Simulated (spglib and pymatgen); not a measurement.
## TlHgAsS3: one structure

```cif
data_As8Hg8S24Tl8
_chemical_formula_sum 'Tl8 Hg8 As8 S24'
_space_group_name_H-M_alt 'Cmce'
_space_group_IT_number 64
_space_group_name_Hall '-C 2ac 2'
_cell_length_a 8.40806
_cell_length_b 9.35661
_cell_length_c 16.68005
_cell_angle_alpha 90.000
_cell_angle_beta 90.000
_cell_angle_gamma 90.000
loop_
_atom_site_label
_atom_site_type_symbol
_atom_site_symmetry_multiplicity
_atom_site_Wyckoff_symbol
_atom_site_fract_x
_atom_site_fract_y
_atom_site_fract_z
_atom_site_occupancy
Tl1 Tl 8 f 0.00000 0.33358 0.44937 1
Hg1 Hg 8 e 0.25000 0.17214 0.25000 1
As1 As 8 f 0.00000 0.42673 0.10963 1
S1 S 16 g 0.28546 0.07735 0.10881 1
S2 S 8 f 0.00000 0.35480 0.23860 1
```

**Question.** List the strongest reflections for neutron radiation (λ = 1.5401 Å).

**Answer.** Simulated powder pattern, neutron, λ = 1.5401 Å (kinematic, ideal powder, no thermal factors, coherent scattering alone; the 30 strongest lines at most, above 1 %, up to 2θ = 90°):

```tsv
2θ (°)	d (Å)	I/Imax (%)	hkl
10.60	8.340	14	(002)
21.36	4.155	15	(113)
23.67	3.754	46	(202)
24.84	3.580	30	(023)
25.65	3.469	13	(114)
28.64	3.113	27	(024)
29.02	3.073	100	(221)
30.50	2.928	18	(222)
31.01	2.880	16	(131)
32.16	2.780	28	(006)
39.45	2.281	39	(225)
41.85	2.156	13	(043)
42.98	2.102	31	(400)
47.33	1.919	25	(243)
47.94	1.895	23	(227)
50.28	1.813	20	(423)
52.44	1.743	42	(245)
52.47	1.742	16	(424)
54.68	1.677	20	(406)
63.63	1.461	21	(064)
64.65	1.440	16	(262)
70.27	1.338	19	(621)
72.18	1.307	18	(447)
75.45	1.258	15	(4 2 10)+(174)
76.39	1.245	15	(625)
78.44	1.218	28	(2 4 11)
79.88	1.199	27	(464)
80.07	1.197	15	(268)
85.06	1.139	20	(0 6 10)
85.83	1.131	20	(645)
```

The structure is the DFT-relaxed one (GGA, GGA+U or r2SCAN) of Materials Project entry mp-555199. (spglib and pymatgen; tolerance 0.01 Å.)
